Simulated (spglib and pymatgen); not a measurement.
Space group P4mm (No. 99); a = b = 4.193 Å, c = 11.220 Å, α = β = γ = 90.00°

| atom | site | symmetry | x | y | z |
|---|---|---|---|---|---|
| Ca | 1a | 4mm | 0.0000 | 0.0000 | 0.9985 |
| Ca | 1b | 4mm | 0.5000 | 0.5000 | 0.4999 |
| Ga | 2c | 2mm. | 0.0000 | 0.5000 | 0.2526 |
| Ga | 2c | 2mm. | 0.0000 | 0.5000 | 0.7481 |
| Ga | 1a | 4mm | 0.0000 | 0.0000 | 0.6113 |
| Ga | 1a | 4mm | 0.0000 | 0.0000 | 0.3918 |
| Ga | 1b | 4mm | 0.5000 | 0.5000 | 0.8864 |
| Au | 1b | 4mm | 0.5000 | 0.5000 | 0.1108 |

In the conventional cell, repeated periodically, the Ga atom at (0.0000, 0.5000, 0.7481) of the first cell is removed; no atom relaxes.

Problem. Give the symmetry of the changed crystal and its independent sites.

Solution. Orthorhombic, point group mm2 (order 4, from 8), Pearson symbol oP9. Geometry alone; nothing is said of energy. Sites in one of the equivalent settings:

Space group Pmm2 (No. 25); a = b = 4.193 Å, c = 11.220 Å, α = β = γ = 90.00°

| atom | site | symmetry | x | y | z |
|---|---|---|---|---|---|
| Ca | 1a | mm2 | 0.0000 | 0.0000 | 0.9985 |
| Ca | 1d | mm2 | 0.5000 | 0.5000 | 0.4999 |
| Ga | 1b | mm2 | 0.0000 | 0.5000 | 0.2526 |
| Ga | 1c | mm2 | 0.5000 | 0.0000 | 0.2526 |
| Ga | 1c | mm2 | 0.5000 | 0.0000 | 0.7481 |
| Ga | 1a | mm2 | 0.0000 | 0.0000 | 0.6113 |
| Ga | 1a | mm2 | 0.0000 | 0.0000 | 0.3918 |
| Ga | 1d | mm2 | 0.5000 | 0.5000 | 0.8864 |
| Au | 1d | mm2 | 0.5000 | 0.5000 | 0.1108 |

The structure is the DFT-relaxed one (GGA, GGA+U or r2SCAN) of Materials Project entry mp-1227436. (spglib and pymatgen; tolerance 0.01 Å.)
